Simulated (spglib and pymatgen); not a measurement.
Simulated powder pattern, Co Kα, λ = 1.79026 Å (kinematic, ideal powder, no thermal factors, no anomalous dispersion; the 14 strongest lines at most, above 1 %, up to 2θ = 90°):

```csv
2θ (°),I/Imax (%)
17.47,100
18.02,13
19.41,15
21.66,11
28.32,19
30.14,8.4
30.15,8.3
32.84,7.7
35.96,7.8
36.22,20
36.50,13
39.41,11
40.35,12
56.52,8.9
```

**Question.** To which candidate does the pattern belong?
(A) Ge9Pd25, P-3 (No. 147), a = b = 7.4091 Å, c = 10.6619 Å, α = β = 90.00°, γ = 120.00°
(B) Ag2S, Cmc2₁ (No. 36), a = 4.7801 Å, b = 7.0640 Å, c = 7.5894 Å, α = β = γ = 90.00°
(C) Hf3Ge, P4₂/n, origin choice 1 (No. 86), a = b = 10.9174 Å, c = 5.4062 Å, α = β = γ = 90.00°
(D) GeS2, Pc (No. 7), a = 6.9654 Å, b = 22.8661 Å, c = 6.9639 Å, α = γ = 90.00°, β = 118.82°

**Answer.** D, GeS2, Pc (No. 7), a = 6.9654 Å, b = 22.8661 Å, c = 6.9639 Å, α = γ = 90.00°, β = 118.82°

Other candidates: Ge9Pd25, DFT-relaxed, Materials Project mp-15843; Ag2S, DFT-relaxed, Materials Project mp-32669; Hf3Ge, DFT-relaxed, Materials Project mp-1202616.

Coordinates from mp-1197287 of the Materials Project (computed, not measured). By spglib and pymatgen, symprec 0.01 Å.
